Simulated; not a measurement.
How a calculation on a (100) slab of Pd (cut from a parent of space group no. 225; 6 atoms in the cell) responds to its settings

```
Pd
1.0
    2.75056     0.00000     0.00000
   -2.75056     2.75056     0.00000
    0.00000     0.00000    25.79330
Pd
6
Direct
  0.00000   0.00000   0.38610
  0.00000   0.50000   0.31016
  0.00000   0.00000   0.53797
  0.00000   0.50000   0.46203
  0.00000   0.00000   0.68984
  0.00000   0.50000   0.61390
```

Base run A: PBEsol, default PAW files made with PBE, self-consistent single point.

Its settings: kpoints.mp_grid.grid = 9 9 1; hamiltonian.xc = pbesol; hamiltonian.pseudopotentials = {kind: paw} (the program's default PAW files); scf.occupations.method = methfessel_paxton; scf.occupations.width = 0.0073 Ry.

The starting cell comes from a database of computed structures (which also holds hypothetical and non-ambient phases and stackings), without a prior relaxation at this level. The slab is cut from that crystal, and its faces are unrelaxed. Its lattice was rescaled in the plane by a random factor within 2.5 % of one. Spin polarisation is off.

ΔF is the free energy per atom less that of run A. 

```json
[
 {"run": "A", "change": "base", "ΔF (meV/atom)": "0.00", "largest force (eV/Å)": "0.349", "iterations": "10", "rough core time (s)": "7"},
 {"run": "B", "change": "scf.algorithm: default → direct_min", "ΔF (meV/atom)": "0.00", "largest force (eV/Å)": "0.349", "iterations": "15", "rough core time (s)": "60"},
 {"run": "C", "change": "scf.eigensolver.kind: default (the program chose band_cg) → davidson", "ΔF (meV/atom)": "0.00", "largest force (eV/Å)": "0.349", "iterations": "11", "rough core time (s)": "10"},
 {"run": "D", "change": "basis.precision: default → f64", "ΔF (meV/atom)": "0.00", "largest force (eV/Å)": "0.349", "iterations": "10", "rough core time (s)": "20"},
 {"run": "E", "change": "scf.self_checks: default → high", "ΔF (meV/atom)": "0.00", "largest force (eV/Å)": "0.349", "iterations": "10", "rough core time (s)": "9"}
]
```

Runs B, C, D, E ended on the same solution as A (within 1 meV/atom). The fewest iterations to that state were 10 (A, D, E); the most were 15.

Keys are those of the program.
